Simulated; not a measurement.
Worked sum: cohesive energy of C (diamond, Fd-3m) (energy to part it into free atoms)

This concerns the cohesive energy of C (diamond, Fd-3m) (energy to part it into free atoms). Reaction: C (diamond) → C (atom). The value is per atom of the solid.

C (diamond, Fd-3m), 2 atoms in the cell. Conventional cell: a = 3.572 Å, b = 3.572 Å, c = 3.572 Å, α = 90.00°, β = 90.00°, γ = 90.00°.

An isolated C atom (triplet) in a box of 11 × 11 × 12 Å.

The program with PAW potentials; structures come from PBE relaxations, nuclei static, no net charge. The program runs with its default PAW set. Other levels take these structures. The lattices are those relaxed with PBE, so at other levels the solids can be strained, which adds to the spread. A dispersion term (D3(BJ), or D4 for r2SCAN) was computed beside these levels and is taken off wherever the name lacks it.

Total energies of the cells in eV, at zero smearing width. They compare only within one column; the weights balance every element.

```csv
cell,atoms,weight,PBE,LDA
C (diamond),2,−1,-501.61578,-485.96740
C (atom),1,+2,-243.08132,-234.04748
```

PBE: − (-501.61578) + 2 × (-243.08132) = 15.453 eV; dividing by 2 atoms gives 7.73 eV/atom.

LDA: − (-485.96740) + 2 × (-234.04748) = 17.872 eV; dividing by 2 atoms gives 8.94 eV/atom.
